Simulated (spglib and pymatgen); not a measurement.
Simulated powder pattern, Cu Kα1, λ = 1.54056 Å (kinematic, ideal powder, no thermal factors, no anomalous dispersion; the 14 strongest lines at most, above 1 %, up to 2θ = 90°):

```json
[
 {"2θ (°)": "21.68", "I/Imax (%)": "22"},
 {"2θ (°)": "21.70", "I/Imax (%)": "45"},
 {"2θ (°)": "30.83", "I/Imax (%)": "100"},
 {"2θ (°)": "30.84", "I/Imax (%)": "50"},
 {"2θ (°)": "30.91", "I/Imax (%)": "99"},
 {"2θ (°)": "30.92", "I/Imax (%)": "49"},
 {"2θ (°)": "44.20", "I/Imax (%)": "28"},
 {"2θ (°)": "44.23", "I/Imax (%)": "54"},
 {"2θ (°)": "54.83", "I/Imax (%)": "19"},
 {"2θ (°)": "54.86", "I/Imax (%)": "22"},
 {"2θ (°)": "54.88", "I/Imax (%)": "20"},
 {"2θ (°)": "54.89", "I/Imax (%)": "22"},
 {"2θ (°)": "55.04", "I/Imax (%)": "22"},
 {"2θ (°)": "73.00", "I/Imax (%)": "17"}
]
```

Task: Pick the candidate that matches the pattern.
(A) Sr2YIrO6, P2₁/c (No. 14), a = 5.8249 Å, b = 5.8799 Å, c = 10.0839 Å, α = γ = 90.00°, β = 124.90°
(B) Sr2TbIrO6, P2₁/c (No. 14), a = 5.8331 Å, b = 5.8909 Å, c = 10.0928 Å, α = γ = 90.00°, β = 124.87°
(C) Sr4Zn(IrO4)3, P-1 (No. 2), a = 5.6431 Å, b = 5.6740 Å, c = 7.9644 Å, α = 89.57°, β = 89.91°, γ = 89.95°
(D) Sr2LuIrO6, P2₁/c (No. 14), a = 5.7786 Å, b = 5.7946 Å, c = 10.0067 Å, α = γ = 90.00°, β = 125.07°

Result: D, Sr2LuIrO6, P2₁/c (No. 14), a = 5.7786 Å, b = 5.7946 Å, c = 10.0067 Å, α = γ = 90.00°, β = 125.07°

Other candidates: Sr2TbIrO6, DFT-relaxed, Materials Project mp-6362; Sr4Zn(IrO4)3, DFT-relaxed, Materials Project mp-1218538; Sr2YIrO6, DFT-relaxed, Materials Project mp-15887.

Structure: Materials Project mp-22726, relaxed with DFT. Worked out with spglib and pymatgen to 0.01 Å.
